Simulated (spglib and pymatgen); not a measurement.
This cell was written in a non-standard basis with a shifted origin.

```yaml
crystal:
  lattice:
    - [10.75234, -1.47688, 0.37253]
    - [-9.69900, -4.31368, -2.41162]
    - [1.68901, -1.74565, -3.67036]
  atoms:
    - { symbol: Eu, position: [0.54395, 0.26940, 0.26253] }
    - { symbol: Eu, position: [0.53773, 0.77234, 0.76875] }
    - { symbol: Ge, position: [0.90361, 0.75693, 0.40287] }
    - { symbol: Ge, position: [0.78975, 0.26998, 0.51673] }
    - { symbol: Ge, position: [0.17807, 0.28481, 0.62841] }
    - { symbol: Ge, position: [0.29193, 0.77176, 0.51455] }
    - { symbol: Pt, position: [0.16499, 0.76831, 0.14149] }
    - { symbol: Pt, position: [0.80961, 0.78909, 0.99687] }
    - { symbol: Pt, position: [0.27207, 0.25265, 0.03441] }
    - { symbol: Pt, position: [0.91669, 0.27343, 0.88979] }
```

Q: Determine the space group and list the independent atoms.

A: Monoclinic, point group 2/m, Pearson symbol mP10; the primitive cell holds 10 atoms. Sites, in one of the equivalent choices of origin:

Space group P2₁/m (No. 11); a = 4.4075 Å, b = 4.4013 Å, c = 9.9278 Å, α = γ = 90.00°, β = 90.33°

```
atom  site  symmetry       x       y       z
----  ----  --------  ------  ------  ------
Eu      2e         m  0.2515  0.2500  0.7454
Ge      2e         m  0.2361  0.2500  0.1267
Ge      2e         m  0.7491  0.2500  0.4998
Pt      2e         m  0.2474  0.2500  0.3767
Pt      2e         m  0.2682  0.7500  0.0006
```

Coordinates from mp-1080180 of the Materials Project (computed, not measured). By spglib and pymatgen, symprec 0.01 Å.
